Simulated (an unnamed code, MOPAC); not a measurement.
Dissociation curve of HBr, singlet.

- RKS-B3LYP = restricted B3LYP/cc-pVDZ in the unnamed code
- RCCSD(T) = CCSD(T) on RHF/cc-pVDZ, cores with 3d frozen (unnamed code)
- RMP2 = MP2 on RHF/cc-pVDZ, cores with 3d frozen (unnamed code)
- AM1, restricted, heats of formation (MOPAC)
- CASSCF(8,5)/cc-pVDZ (unnamed code)

Energies are in kJ/mol, each relative to the lowest point of its own curve near equilibrium.

```tsv
R / Å	RKS-B3LYP	RCCSD(T)	RMP2	AM1	CASSCF(8,5)
1.14	177.2	175.3	172.3	116.8	181.4
1.22	80.1	77.9	75.6	53.6	82.7
1.28	36.9	35.0	33.2	24.5	38.5
1.34	12.1	10.8	9.7	7.5	13.0
1.38	3.5	2.8	2.3	1.9	3.9
1.42	0.0	0.0	0.0	0.0	0.0
1.46	0.6	1.4	2.0	1.5	0.2
1.49	3.3	4.6	5.8	4.6	2.6
1.57	17.9	20.7	23.5	20.1	16.1
1.65	40.0	44.0	49.0	44.1	36.7
1.77	81.2	86.2	95.1	92.0	74.8
1.94	145.8	149.2	166.0	174.4	132.0
2.14	220.2	216.0	245.9	277.6	192.7
2.39	302.0	—	330.7	395.9	249.6
2.53	341.1	—	369.6	452.5	272.1
2.81	405.7	—	429.3	544.2	300.8
3.16	464.3	—	472.8	626.0	317.1
3.50	503.6	—	487.4	679.4	323.0
3.85	530.9	—	480.2	716.3	325.2
4.25	551.0	—	452.6	744.8	326.0
4.95	569.6	—	377.1	776.0	326.3
5.69	578.4	—	283.0	797.0	326.3
```

At the longest distance, 5.69 Å, AM1 lies highest above its minimum (797.0 kJ/mol) and RMP2 lowest (283.0 kJ/mol).

The RMP2 curve passes through a maximum at 3.50 Å and then falls by 204.4 kJ/mol up to the last usable point.

Dashes: no converged value, or the column stops at the first point that the program doubted or that broke a chosen test of continuity, which isn't proof of a fault.

The restricted form behind RKS-B3LYP, RMP2, AM1 keeps the bonding electrons paired and can't separate into open-shell fragments. The T1 diagnostic of CCSD on the restricted reference of RCCSD(T), RMP2 exceeds 0.045 at 3.16 to 5.69 Å.
